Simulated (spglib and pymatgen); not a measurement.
Space group Cmcm (No. 63); a = 4.7473 Å, b = 15.5158 Å, c = 12.0534 Å, α = 90.00°, β = 90.00°, γ = 90.00°

```csv
atom,site,symmetry,x,y,z
K,4c,m2m,0.0000,0.2500,0.2500
Sr,4a,2/m..,0.0000,0.0000,0.0000
I,8f,m..,0.0000,0.6396,0.0635
I,4c,m2m,0.0000,0.0813,0.7500
```

Problem. Decompose the zone-centre vibrations into irreducible representations and say which are IR or Raman active.

Solution. Point group mmm, 10 atoms in the primitive cell, 30 modes. Γ = 4Ag + 3B1g + B2g + 4B3g + 2Au + 6B1u + 6B2u + 4B3u. Acoustic: B1u + B2u + B3u. IR active: 5B1u + 5B2u + 3B3u. Raman active: 4Ag + 3B1g + B2g + 4B3g. Silent: 2Au. (Labels as in phonopy's character tables, standard setting.)

Structure: Materials Project mp-1205548, relaxed with DFT. By spglib and pymatgen, symprec 0.01 Å.
